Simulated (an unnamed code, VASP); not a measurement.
# Al20Rh7: VASP beside the unnamed code, part 2 of 2

Aim: how closely do two programs agree when they are given the same cell, functional and k mesh? The cell is taken from a series of runs on this material, whose earlier steps may have relaxed, scaled, displaced or heated it; both programs get it as it stands.

VASP 6.6.1 and the unnamed code.

So far. Step 2 (VASP: single point, PBE): The run ends at a pressure of -4.38 GPa, with forces up to 0.046 eV/Å.

### Step 3. The unnamed code: single point, PBE

Level of this step: the unnamed code beside VASP: Kohn-Sham DFT, plane waves, PBE (unnamed code).

The unnamed code runs on its default PAW (the set named soft_2) files.

The same cell, functional, mesh and smearing now go to the unnamed code, which takes its cutoff from its data sets.

Contents of input.yaml:

```yaml
crystal:
  lattice:
    - [0.0, 5.9843316114, 5.9843316114]
    - [5.9843316114, 0.0, 5.9843316114]
    - [5.9843316114, 5.9843316114, 0.0]
  atoms:
    - { symbol: Al, position: [0.0067601612, -0.0123795558, 0.0089925083] }
    - { symbol: Al, position: [0.083965371, -0.0339483974, 0.3195896245] }
    - { symbol: Al, position: [-0.0032235793, 0.0017155193, 0.6732805978] }
    - { symbol: Al, position: [0.0146694342, 0.3158516425, -0.0018778266] }
    - { symbol: Rh_h, position: [-0.0261059601, 0.3006059398, 0.3551490498] }
    - { symbol: Al, position: [-0.0070077816, 0.3534092065, 0.6406108224] }
    - { symbol: Al, position: [-0.0070553953, 0.6294424525, 0.0770148149] }
    - { symbol: Rh, position: [-0.0178274744, 0.6976503958, 0.3535244216] }
    - { symbol: Al, position: [0.0012841772, 0.6607524006, 0.6687953336] }
    - { symbol: Rh, position: [0.3377563747, -0.0092079123, -0.0171883114] }
    - { symbol: Rh, position: [0.3510353394, 0.0299707045, 0.3419839228] }
    - { symbol: Al, position: [0.3248818863, 0.0296900019, 0.6649819767] }
    - { symbol: Al, position: [0.3282829305, 0.3092897898, 0.0069457286] }
    - { symbol: Al_h, position: [0.3040379006, 0.3584920818, 0.3282623017] }
    - { symbol: Rh_h, position: [0.3133167768, 0.3562302292, 0.6821942455] }
    - { symbol: Al_h, position: [0.339515722, 0.6715219665, -0.0116091851] }
    - { symbol: Rh_h, position: [0.3679701481, 0.6314576553, 0.2962077835] }
    - { symbol: Al, position: [0.3396420614, 0.6872608542, 0.5951444677] }
    - { symbol: Al, position: [0.6431998443, -0.0176890276, 0.0328820085] }
    - { symbol: Al, position: [0.6738755058, -0.0032455897, 0.3358895013] }
    - { symbol: Al, position: [0.6416096371, 0.0164554039, 0.6816122543] }
    - { symbol: Al_h, position: [0.6790285572, 0.3288808382, -0.0153493807] }
    - { symbol: Al, position: [0.6595062881, 0.3368809212, 0.3393921598] }
    - { symbol: Al, position: [0.6535535468, 0.3499803719, 0.6539136692] }
    - { symbol: Al, position: [0.6643016036, 0.6684946747, 0.0072109962] }
    - { symbol: Rh, position: [0.667239119, 0.6675126243, 0.3361764121] }
    - { symbol: Al, position: [0.6657878055, 0.6749248083, 0.646270103] }
kpoints:
  mp_grid: { grid: [4, 4, 4] }
scf:
  occupations: { method: fermi_dirac, width: 0.08 }
  n_extra_bands: 27
hamiltonian:
  xc: pbe
  pseudopotentials: { kind: paw }
output:
  forces: true
  core_levels:
    shells: { Al_h: "2p", Rh_h: "3d" }
    counted_from: fermi_level
    add_spin: false
```

On the command line:

```console
dft run input.yaml --threads 8 --pin off --max-ram 23552MiB --backend cpu --events-out ev --progress --plain --runs-dir out
```

Numbers of over 12 decimals in the logs are rounded to 6 here.

What it wrote:

```text
scf.n_extra_bands = 27 over 90 filled bands (N_el = 179.0): the run solves 117 bands
Engine: dft, aarch64-unknown-linux-gnu
Pseudopotentials: kind: paw
Pseudopotential: Al, paw, valence charge 3, recommended cutoff 420 eV (normal), Al.paw
Pseudopotential: Rh, paw, valence charge 17, recommended cutoff 420 eV (normal), Rh.paw
Functional definition: PBE
  parameter kappa = 0.804
  parameter beta = 0.066725
  exchange = pbe_x(kappa = kappa, mu = beta*pi^2/3)
  correlation = pbe_c(beta = beta)
Crystal: 27 atoms, lattice volume = 428.624 Å³
Basis set: ecut = 420 eV, 8363 PW (Γ), exchange–correlation on 120×120×120 points (8 copies of the dense FFT grid, shifted against one another)
Bands: 117, of which v1, the nominal top of the filled ones, is band 90 counted from 1 (89 counted from 0)
Symmetry: 1 space group operations
Space group: P1 (ITA 1), of the structure as read, at distance tolerance 7.5e-5 Å
k-points: 36 of 64 (time reversal used)
Non-local potential: Al, projectors of the file, l = 0: 2, l = 1: 2, l = 2: 1
Non-local potential: Rh, projectors of the file, l = 0: 3, l = 1: 2, l = 2: 2, l = 3: 1
PAW form: soft (Blöchl's): semilocal exchange-correlation on the pseudo side does not see the compensation charge
PAW one-centre angular grid: Al, 110 points (default); XC on 64 Gauss nodes
PAW one-centre angular grid: Rh, 590 points (default); XC on 64 Gauss nodes
Initial density: superposition of atomic densities (neutral atoms: chi_scale 0, normalization atom), corrected by the library's trained network
Initial wavefunctions: pseudopotential atomic-orbital guess
Functional: x = pbe(κ = 0.804, μ = 0.219515), c = pbe(β = 0.066725)
SCF iter   1: F=—  HF=-55582.880823 eV  |F-HF|=—  |Δ(HF+E_count)|=         —  Δρ=4.41e-3  dr2=8.33e-2  ethr=1.77e-3  ⟨swp⟩=6.2  Hψ=16792  notcnv=0  defer=117
preconditioner: auto → Kerker (q_TF=auto, 2.359 Å⁻¹)  [metal: Δε(μ)=0.009 eV  Ē_g=6.166 eV  σ=0.080 eV  W_gap=0.03  n_scr=112 (ndim 8)  ℏωp=19.9 eV  f_vac=0.000  D(μ)=8.93/eV (n_scr^D=58)]
SCF iter   2: F=—  HF=-55582.878513 eV  |F-HF|=—  |Δ(HF+E_count)|=   2.31e-3  Δρ=2.24e-3  dr2=2.59e-2  ethr=4.65e-5  ⟨swp⟩=1.2  Hψ=4876  notcnv=0  defer=181
SCF iter   3: F=—  HF=-55582.876203 eV  |F-HF|=—  |Δ(HF+E_count)|=   2.31e-3  Δρ=4.77e-4  dr2=1.40e-3  ethr=1.45e-5  ⟨swp⟩=2.8  Hψ=6123  notcnv=0  defer=181
SCF iter   4: F=—  HF=-55582.875956 eV  |F-HF|=—  |Δ(HF+E_count)|=   2.47e-4  Δρ=1.07e-4  dr2=1.15e-4  ethr=7.83e-7  ⟨swp⟩=2.2  Hψ=6108  notcnv=0  defer=181
SCF iter   5: F=—  HF=-55582.875935 eV  |F-HF|=—  |Δ(HF+E_count)|=   2.02e-5  Δρ=3.23e-5  dr2=5.35e-6  ethr=6.42e-8  ⟨swp⟩=2.9  Hψ=6355  notcnv=0  defer=181
SCF iter   6: F=—  HF=-55582.876475 eV  |F-HF|=—  |Δ(HF+E_count)|=   5.39e-4  Δρ=7.06e-6  dr2=3.13e-7  ethr=2.99e-9  ⟨swp⟩=2.1  Hψ=5773  notcnv=0  defer=181
SCF iter   7: F=-55582.876475 eV  HF=-55582.876475 eV  |F-HF|=1.53e-8  |Δ(HF+E_count)|=   2.16e-8  Δρ=2.61e-6  dr2=2.66e-8  ethr=5.59e-11  ⟨swp⟩=10.1  Hψ=15756  notcnv=0
SCF 1 converged in 7 iterations: F = -55582.876475 eV  dr2 = 2.66e-8
  greatest PAW one-centre occupation: 1.000 electrons in one spin orbital (limit 2), on the Rh atom at site 9 (counted from 0), in its partial waves of l = 0
── core hole 1/6: 3d of Rh_h 4 ──
── 3d of Rh_h 4: 306.654 eV over the cell without the hole, in 10 iterations ──
── core hole 2/6: 2p of Al_h 13 ──
── 2p of Al_h 13: 72.964 eV over the cell without the hole, in 10 iterations ──
── core hole 3/6: 3d of Rh_h 14 ──
── 3d of Rh_h 14: 306.707 eV over the cell without the hole, in 10 iterations ──
── core hole 4/6: 2p of Al_h 15 ──
── 2p of Al_h 15: 72.872 eV over the cell without the hole, in 10 iterations ──
── core hole 5/6: 3d of Rh_h 16 ──
── 3d of Rh_h 16: 306.573 eV over the cell without the hole, in 10 iterations ──
── core hole 6/6: 2p of Al_h 21 ──
── 2p of Al_h 21: 72.970 eV over the cell without the hole, in 10 iterations ──
SCF converged after 7 iterations
Free energy (F): -55582.876475 eV
Harris-Foulkes:  -55582.876475 eV  (|F-HF|=1.53e-8)
Internal energy: -55582.686460 eV  (E = F + TS)
E sigma→0 (E₀):  -55582.781467 eV
Entropy (-TS):   -0.190015 eV (-7.038 meV/atom)
Fermi energy:    10.904352 eV
--- Per-component energies (eV) ---
  E_band       = -1529.811637
  E_kinetic    = 4482.542796
  E_local      = -23657.362471  (includes V_loc(G=0)·N_el)
  E_nonlocal   = 2688.417233
  E_hartree    = 9735.058613
  E_xc         = -2351.640923
  E_vxc        = -2534.034030  (∫ρ·V_xc dr)
  E_paw        = -34460.037639  (= ΣΔE_a)
  E_vpaw       = -1979.487056  (= ΣTr[D̂ρ^β])
  E_aug_tail   = 0.006151  (compensation charges beyond the density's cutoff)
  E_ewald      = -12019.670220
  E_smearing   = -0.190015  (= −TS)
  E_closure    = 0.000000  (closes the sum)
  Σ components = -55582.876475   (vs F -55582.876475, Δ=0.00e0)
--- Forces (eV/Å), atoms counted from 1 ---
  atom   1  Al      -0.01331765    -0.00396786     0.01165617
  atom   2  Al      -0.01028821     0.01118856     0.00647943
  atom   3  Al      -0.00604737    -0.00992271    -0.00363966
  atom   4  Al      -0.00239488    -0.00975167    -0.00404319
  atom   5  Rh_h    -0.01877373     0.00579107     0.00751753
  atom   6  Al      -0.00266989     0.00636658     0.00496260
  atom   7  Al       0.02876537    -0.00861311    -0.01595037
  atom   8  Rh      -0.01000585    -0.01919073     0.00441184
  atom   9  Al       0.01270301     0.00779176     0.00160457
  atom  10  Rh       0.02478900    -0.00561548    -0.02540060
  atom  11  Rh      -0.00504299    -0.00340764    -0.02738587
  atom  12  Al       0.00341823    -0.00754156     0.01662081
  atom  13  Al       0.00548712    -0.00331766     0.00435877
  atom  14  Al_h    -0.00750886     0.00593672     0.00120810
  atom  15  Rh_h     0.00944759     0.01800449     0.00887404
  atom  16  Al_h    -0.00686836     0.01011309    -0.01018732
  atom  17  Rh_h     0.01366874    -0.00965049    -0.01155807
  atom  18  Al      -0.01057910     0.00432731     0.00164438
  atom  19  Al       0.00234130     0.00799410    -0.00108018
  atom  20  Al       0.00489660    -0.01660066     0.00865177
  atom  21  Al       0.00863984     0.00817210     0.00268114
  atom  22  Al_h    -0.00883048    -0.00791010    -0.00818801
  atom  23  Al       0.01207674     0.00446754    -0.00745935
  atom  24  Al      -0.00075468     0.00537871    -0.00121742
  atom  25  Al      -0.01949104     0.01389144     0.02926982
  atom  26  Rh      -0.01988721    -0.00635204     0.01257886
  atom  27  Al       0.01629180     0.00240000    -0.00643073
  max |Σ_I F_I| component: 6.50e-5 eV/Å
--- Band table (eV; the first three rows and the last of 36) ---
  k-point 0: bands = [... 86 lower, 10.5538, 10.6726, 10.7711, 11.0127, 11.2094, 11.3918, 11.6225, 11.9584, ... 23 higher]
  k-point 1: bands = [... 86 lower, 10.4239, 10.5161, 10.7679, 10.8717, 11.1467, 11.4698, 11.5669, 11.7847, ... 23 higher]
  k-point 2: bands = [... 86 lower, 10.2209, 10.4417, 10.4992, 10.6639, 10.9732, 11.1861, 11.4526, 11.7683, ... 23 higher]
  k-point 35: bands = [... 86 lower, 10.4412, 10.4568, 10.5852, 10.7601, 10.9578, 11.0475, 11.2330, 11.3830, ... 23 higher]
--- Core levels from the Fermi level (as output.core_levels.counted_from types it; a hole's nearest image at 8.5 Å) ---
  the holes have no spin, as output.core_levels.add_spin types it
  atom         alike  shell      binding/eV   shift/eV difference/eV images/eV   SCF
  Rh_h 4           1     3d         306.654     +0.000       306.654         –    10
  Al_h 13          1     2p          72.964     +0.000        72.964         –    10
  Rh_h 14          1     3d         306.707     +0.053       306.707         –    10
  Al_h 15          1     2p          72.872     -0.092        72.872         –    10
  Rh_h 16          1     3d         306.573     -0.081       306.573         –    10
  Al_h 21          1     2p          72.970     +0.006        72.970         –    10
  the dataset of Rh_h with a 3d hole: scattering error 0.003 eV; free atom: scalar-relativistic, large and small components
  the two lines of Rh_h's 3d: 3d3/2 +2.836 eV and 3d5/2 -1.890 eV off its levels, 2 : 3 in strength
  the dataset of Al_h with a 2p hole: scattering error 0.001 eV (0.004 eV in the local channel); free atom: scalar-relativistic, large and small components
  the two lines of Al_h's 2p: 2p1/2 +0.276 eV and 2p3/2 -0.138 eV off its levels, 1 : 2 in strength
```

Run time: 4.8 min. Hardware: 8 threads of Arm Neoverse V1, shared host; peak memory 3 GiB.

### Step 4. Side by side

Known differences besides the potentials themselves: the data sets hold 179 valence electrons in the unnamed code (on its default PAW (the set named soft_2) files) and 165 in VASP; the cutoff is 420 eV in the unnamed code and 400 eV in VASP. Total energies have different zeros and are not compared.

The largest component of a force difference here is 11 meV/Å.

### Step 5. Results

```
r.m.s. force difference (single point, PBE) : 2.3 meV/Å
```

In words: The r.m.s. force difference is 2.3 meV/Å (single point, PBE), within the 12 meV/Å picked in this series as the mark of a large difference. The data sets hold unlike numbers of valence electrons (179 in the unnamed code and 165 in VASP), so part of the differences may come from the potentials. How closely two codes agree says nothing of how well the functional describes the real material.

[Lines on the potential files, build, host, timing and source positions are cut from VASP's logs without a mark.]

[Logs are printed without paths, hosts, clocks, repeated set-up lines and the standing remarks that a program may print on its own settings, such as how far it seeks lower states.]

[Hosts, paths, dates, database ids (printed as entryN), source tags and the programs' standing remarks are cut or masked in the printed files.]

[VASP runs that did not converge can be left out without a line of their own.]
